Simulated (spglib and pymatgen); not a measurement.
# Li$_{16}$Nb$_{2}$N$_{8}$O: a form to analyse

A powder of Li16Nb2N8O is trigonal.

Simulated powder pattern, Ag Kα, λ = 0.560885 Å (kinematic, ideal powder, no thermal factors, no anomalous dispersion; the 18 strongest lines at most, above 1 %, up to 2θ = 30°):

| 2θ (°) | I/Imax (%) |
|---|---|
| 6.67 | 100 |
| 7.55 | 24 |
| 7.97 | 73 |
| 10.72 | 33 |
| 11.36 | 13 |
| 11.83 | 25 |
| 12.63 | 20 |
| 13.12 | 31 |
| 13.37 | 19 |
| 14.04 | 15 |
| 16.60 | 18 |
| 17.17 | 20 |
| 18.58 | 35 |
| 18.62 | 29 |
| 19.28 | 12 |
| 20.11 | 11 |
| 20.73 | 9.1 |
| 26.42 | 10 |

Question: Index the lines and give the lattice centring and cell parameters.

Answer: Centring R, a = 6.007 Å, b = 6.007 Å, c = 25.559 Å, α = 90.00°, β = 90.00°, γ = 120.00°. Lines: 6.67° (0 1 -1 2), 7.55° (0006), 7.97° (1 0 -1 4), 10.72° (1 1 -2 0), 11.36° (1 1 -2 3)+(2 -1 -1 3), 11.83° (0 1 -1 8), 12.63° (2 0 -2 2), 13.12° (1 1 -2 6)+(2 -1 -1 6), 13.37° (0 2 -2 4), 14.04° (1 0 -1 10), 16.60° (1 2 -3 2)+(3 -2 -1 2), 17.17° (2 1 -3 4)+(3 -1 -2 4), 18.58° (1 1 -2 12)+(2 -1 -1 12), 18.62° (3 0 -3 0), 19.28° (1 2 -3 8)+(3 -2 -1 8), 20.11° (0 3 -3 6)+(3 0 -3 6), 20.73° (2 1 -3 10)+(3 -1 -2 10), 26.42° (4 -2 -2 12)+(2 2 -4 12). The structure behind the pattern has space group R-3, hexagonal axes (No. 148); the lines alone need not fix it.

Structure: Materials Project mp-6031, relaxed with DFT. By spglib and pymatgen, symprec 0.01 Å.
